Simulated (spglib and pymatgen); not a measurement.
Simulated powder pattern, Cu Kα, λ = 1.54184 Å (kinematic, ideal powder, no thermal factors, no anomalous dispersion; the 14 strongest lines at most, above 1 %, up to 2θ = 90°):

| 2θ (°) | I/Imax (%) |
|---|---|
| 36.51 | 43 |
| 40.74 | 69 |
| 42.41 | 9.9 |
| 43.52 | 100 |
| 44.06 | 65 |
| 46.72 | 14 |
| 48.72 | 9.4 |
| 51.67 | 6.6 |
| 65.72 | 7.4 |
| 68.58 | 25 |
| 70.58 | 23 |
| 75.70 | 25 |
| 77.59 | 23 |
| 88.23 | 8.3 |

Problem. To which candidate does the pattern belong?
A. Nb2NiO6, Pbcn (No. 60), a = 14.1072 Å, b = 5.7149 Å, c = 5.0449 Å, α = β = γ = 90.00°
B. Tm2Ga3Ni, Cm (No. 8), a = 10.1139 Å, b = 4.3227 Å, c = 6.9987 Å, α = γ = 90.00°, β = 132.52°
C. Nb2GaNi3, P6₃/mmc (No. 194), a = b = 4.9216 Å, c = 7.7777 Å, α = β = 90.00°, γ = 120.00°
D. Nb2SiNi3, P6₃/mmc (No. 194), a = b = 4.8718 Å, c = 7.7053 Å, α = β = 90.00°, γ = 120.00°

Solution. C, Nb2GaNi3, P6₃/mmc (No. 194), a = b = 4.9216 Å, c = 7.7777 Å, α = β = 90.00°, γ = 120.00°

Other candidates: Tm2Ga3Ni, DFT-relaxed, Materials Project mp-1216720; Nb2SiNi3, DFT-relaxed, Materials Project mp-1220732; Nb2NiO6, DFT-relaxed, Materials Project mp-22198.

Coordinates from mp-1220738 of the Materials Project (computed, not measured). Analysis: spglib and pymatgen, 0.01 Å.
